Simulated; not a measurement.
The molecule NaO+, multiplicity 3 (lowest of 2S+1 = 1, 3, 5 at CCSD(T)/def2-TZVPP on PBE0 minima; our sources give no spin for the ground state, which may be another).

Seven points along R, fitted to fifth degree in 1/R; most abundant isotopes. In def2 and cc sets the state is the lowest found near the PBE0 minimum, followed along R.

Correlated levels freeze the inner cores; with def2 sets outer-core shells near the valence are correlated too.

Run with Gaussian orbitals. Values without a source in brackets are computed.

### Question
What bond length and harmonic frequency does PBE/def2-TZVPP give?

### Answer
r_e = 2.541 Å, ω_e = 175 cm⁻¹.

### Question
What bond length and harmonic frequency does B97M-V/def2-TZVPP give?

### Answer
r_e = 2.520 Å, ω_e = 174 cm⁻¹.

### Question
What bond length and harmonic frequency does CCSD(T)/def2-QZVPP give?

### Answer
r_e = 2.484 Å, ω_e = 185 cm⁻¹.
